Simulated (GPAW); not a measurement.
Input and output of a self-consistent single point for CsI (Pm-3m, 2 atoms in the cell) (GPAW).

Computed with PBEsol, GPAW PAW datasets PBEsol (made by gpaw-setup) (plane waves; GPAW).

```
CELL_PARAMETERS angstrom
      4.57000     0.00000     0.00000
      0.00000     4.57000     0.00000
      0.00000     0.00000     4.57000
ATOMIC_POSITIONS crystal
  Cs 0.00000 0.00000 0.00000
  I  0.50000 0.50000 0.50000
```

Reference input (self-consistent single point, DFT PBE, plane waves, GPAW PAW datasets PBE (gpaw-data 1.0.1)): mode = pw; ecut = 550 eV; xc = PBE; kpts = 4 4 4; mesh shift (steps) = 0 0 0; occupations.name = fermi-dirac; occupations.width = 0.01 eV; nbands = -6; convergence.density = 1e-05 e/electron; convergence.energy = 1e-05 eV/electron; convergence.bands = -4; symmetry.symmorphic = false. This run's input differs from it in these lines:

```diff
@@ -13,3 +13,3 @@
 calc = GPAW(mode=PW(550),
-            xc='PBE',
+            xc='PBEsol',
             kpts={'size': (4, 4, 4), 'gamma': True},
```

Its files differ too (potentials: GPAW PAW datasets PBEsol (made by gpaw-setup)).

Output (repeated stretches shortened):

```
     iter     time        total  log10-change:
                         energy   eigst   dens
iter:   1 --:--:--    -5.964101   +0.73
iter:   2 --:--:--    -5.925400   -0.27  -1.28
iter:   3 --:--:--    -5.732242   -1.18  -1.30
iter:   4 --:--:--    -5.735282   -0.77  -1.65
iter:   5 --:--:--    -5.731062   -1.40  -1.66
iter:   6 --:--:--    -5.726286   -2.25  -2.05
iter:   7 --:--:--    -5.726387   -2.77  -2.38
iter:   8 --:--:--    -5.726397c  -3.51  -2.76
iter:   9 --:--:--    -5.726362c  -4.33  -3.08
iter:  10 --:--:--    -5.726385c  -5.26  -2.96
iter:  11 --:--:--    -5.726387c  -6.13  -3.50
iter:  12 --:--:--    -5.726387c  -7.34  -4.18
iter:  13 --:--:--    -5.726387c  -8.01c -4.21
iter:  14 --:--:--    -5.726387c  -8.88c -4.29
iter:  15 --:--:--    -5.726387c  -8.72c -4.38
iter:  16 --:--:--    -5.726387c  -8.66c -4.46
iter:  17 --:--:--    -5.726387c  -8.37c -4.62
iter:  18 --:--:--    -5.726387c  -9.57c -4.89
iter:  19 --:--:--    -5.726387c  -9.92c -4.91
iter:  20 --:--:--    -5.726387c  -9.59c -5.12c
Converged after 20 iterations.

Dipole moment: (-0.000000, -0.000000, -0.000000) |e|*Ang

Energy contributions relative to reference atoms: (reference = -405175.069736)

Kinetic:         +6.025322
Potential:       -5.736506
External:        +0.000000
XC:              -5.969565
Entropy (-ST):   -0.000000
Local:           -0.045638
SIC:             +0.000000
--------------------------
Free energy:     -5.726387
Extrapolated:    -5.726387

Showing only first 2 kpts
 Kpt  Band  Eigenvalues  Occupancy
  0     6      2.37003    2.00000
  0     7      2.37003    2.00000
  0     8      6.17078    0.00000
  0     9      6.55445    0.00000

  1     6      2.29413    2.00000
  1     7      2.29414    2.00000
  1     8      6.92678    0.00000
  1     9      7.30632    0.00000

Fermi level: 4.01395

Gap: 3.710 eV
Transition (v -> c):
   [... lines left out ...]
Direct/indirect transitions are different
Direct gap: 3.801 eV
Transition at: (s=0, k=0, n=7, [0.00, 0.00, 0.00])
Energy (eV): -5.726387

Forces in eV/Ang:
  0 Cs    0.00000    0.00000    0.00000
  1 I     0.00000   -0.00000    0.00000

Stress tensor:
     0.002615     0.000000     0.000000
     0.000000     0.002615     0.000000
     0.000000     0.000000     0.002615
Stress (GPa, Voigt): [0.4189 0.4189 0.4189 0.     0.     0.    ]
```

The run converged in 20 iterations. GPAW prints stress with tension positive. Against the reference run the pressure goes from 0.78 to -0.42 GPa and the gap on the mesh goes from 3.884 to 3.710 eV.

The starting cell has typed, rounded lattice constants, without a prior relaxation at this level. Spin-orbit coupling is off.
